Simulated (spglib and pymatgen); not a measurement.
# Li5SiP3 structure problem

Space group Cc (No. 9); a = 12.767 Å, b = 5.906 Å, c = 8.603 Å, α = γ = 90.00°, β = 109.48°

| atom | site | symmetry | x | y | z |
|---|---|---|---|---|---|
| Li | 4a | 1 | 0.3447 | 0.7394 | 0.4206 |
| Li | 4a | 1 | 0.4985 | 0.2850 | 0.2722 |
| Li | 4a | 1 | 0.1746 | 0.2609 | 0.0784 |
| Li | 4a | 1 | 0.3230 | 0.2345 | 0.4092 |
| Li | 4a | 1 | 0.1601 | 0.2415 | 0.5824 |
| Si | 4a | 1 | 0.4996 | 0.1736 | 0.6940 |
| P | 4a | 1 | 0.0000 | 0.0390 | 0.0399 |
| P | 4a | 1 | 0.3425 | 0.0124 | 0.6722 |
| P | 4a | 1 | 0.1561 | 0.4889 | 0.3252 |

### Question
Which reflections appear in the electron diffraction pattern down [211]?

### Answer
one of each Friedel pair, out to 0.70 1/Å (kinematic intensities, thin crystal, no double diffraction; above 0.5 % of the strongest):

| hkl | g (1/Å) | d (Å) | I (%) |
|---|---|---|---|
| 1 -1 -1 | 0.210 | 4.771 | 15 |
| 1 1 -3 | 0.390 | 2.566 | 4.4 |
| 0 2 -2 | 0.419 | 2.387 | 0.8 |
| 2 0 -4 | 0.465 | 2.151 | 100 |
| 1 -3 1 | 0.536 | 1.867 | 2.5 |
| 3 -1 -5 | 0.607 | 1.648 | 3.0 |
| 3 -3 -3 | 0.629 | 1.590 | 2.3 |
| 2 -4 0 | 0.697 | 1.434 | 1.4 |

Coordinates from mp-685991 of the Materials Project (computed, not measured). Analysis: spglib and pymatgen, 0.01 Å.
